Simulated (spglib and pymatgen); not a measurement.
Simulated powder pattern, Fe Kα, λ = 1.93735 Å (kinematic, ideal powder, no thermal factors, no anomalous dispersion; the 14 strongest lines at most, above 1 %, up to 2θ = 90°):

| 2θ (°) | I/Imax (%) |
|---|---|
| 24.20 | 100 |
| 28.02 | 4.6 |
| 40.04 | 68 |
| 47.34 | 24 |
| 49.58 | 31 |
| 57.92 | 57 |
| 63.69 | 3.6 |
| 72.74 | 20 |
| 77.95 | 17 |
| 86.43 | 31 |

Problem. Pick the candidate that matches the pattern.
A) K3NiO2, P4₂/mnm (No. 136), a = b = 6.1135 Å, c = 7.0411 Å, α = β = γ = 90.00°
B) K2NiF4, I4/mmm (No. 139), a = b = 4.0021 Å, c = 12.9996 Å, α = β = γ = 90.00°
C) Rb2NiF4, I4/mmm (No. 139), a = b = 4.0837 Å, c = 13.6575 Å, α = β = γ = 90.00°
D) K2NiF6, Fm-3m (No. 225), a = b = c = 8.0026 Å, α = β = γ = 90.00°

Solution. D, K2NiF6, Fm-3m (No. 225), a = b = c = 8.0026 Å, α = β = γ = 90.00°

Other candidates: K3NiO2, DFT-relaxed, Materials Project mp-1102898; Rb2NiF4, DFT-relaxed, Materials Project mp-561317; K2NiF4, DFT-relaxed, Materials Project mp-556546.

Structure: Materials Project mp-605034, relaxed with DFT. By spglib and pymatgen, symprec 0.01 Å.
